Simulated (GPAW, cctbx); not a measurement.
## Reading charge transfer from structure factors

ScBe, Pmma (no. 51), a = 4.5079 Å, b = 3.1405 Å, c = 4.5019 Å, α = 90.00°, β = 90.00°, γ = 90.00°.

| atom | mult. | x | y | z |
| --- | --- | --- | --- | --- |
| Sc1 | 2 | 1/4 | 0 | 0.7494 |
| Be1 | 2 | 1/4 | 1/2 | 0.2474 |

The cell comes from substitution in a known structure type and wasn't matched to any measured phase.

Absolute values of the static structure factors of the conventional cell from DFT (PBE, GPAW) against free spherical atoms, in electrons:

```
hkl  d (Å)  free atoms  crystal
001  4.502        0.04     0.03
101  3.185       27.99    27.66
010  3.140       27.89    27.55
011  2.576        0.18     0.18
200  2.254       32.86    32.73
002  2.251       32.84    32.71
111  2.236       32.74    32.63
201  2.015        0.04     0.05
102  2.014        0.33     0.33
210  1.831       22.70    22.86
```

**Question.** Which way does charge move, and which reflections show it best?

Project each element's phase sum on the total phase. |F| rises if density moves to atoms that scatter in phase and falls if it moves to atoms that scatter against it; the rule is for low angles, since changes of shape take over beyond. Where all elements are in phase the terms compete, and the compactness of the donor's and the acceptor's density matters too.

| hkl | Sc in phase | Be in phase | change (e) | (%) |
| --- | --- | --- | --- | --- |
| 001 | 0.0 | 0.0 | -0.01 | - |
| 101 | +2.0 | -2.0 | -0.33 | -1.2 |
| 010 | +2.0 | -2.0 | -0.34 | -1.2 |
| 011 | 0.0 | 0.0 | 0.00 | - |
| 200 | +2.0 | +2.0 | -0.13 | -0.4 |
| 002 | +2.0 | +2.0 | -0.13 | -0.4 |
| 111 | +2.0 | +2.0 | -0.12 | -0.4 |
| 201 | 0.0 | 0.0 | 0.00 | - |

Low-angle reflections that set elements apart and change by more than 0.05 e: 101 and 010. The signs fit a gain of density on Be and a loss on Sc. The best witness is 010, -1.2 %, where Be enters with -2.0. The real-space density agrees: Voronoi charges Sc +0.20, Be -0.20 e. The shortest bond, Sc–Be, has Δρ = 0.00 e/Å³ at its midpoint.

What the underlying runs cost (ScBe), on shared hosts:

| program | run | level | atoms | k-mesh | cutoff | hardware | wall time |
| --- | --- | --- | --- | --- | --- | --- | --- |
| GPAW | relaxation | PBE | 4 | 6×4×4 | 570 eV | 4 MPI ranks of Intel Xeon Platinum 8488C (Sapphire Rapids) | 2 min |
| GPAW | SCF and density | PBE | 4 | 7×5×5 | 450 eV | 4 MPI ranks of Intel Xeon Platinum 8488C (Sapphire Rapids) | 10 s |
| cctbx | structure factors | – | – | – | – | 1 thread of Intel Xeon Platinum 8488C (Sapphire Rapids) | 0.21 s |

Each time is that of one step. Some steps read the files of earlier runs, which need not all be listed here.

[Outputs are excerpts: Python notices, other lines and further rows are left out; steps that failed or that the build refused (PBEsol, TPSS) are not shown.]

[Logs are printed without paths, hosts, clocks, repeated set-up lines and the standing remarks that a program may print on its own settings, such as how far it seeks lower states.]
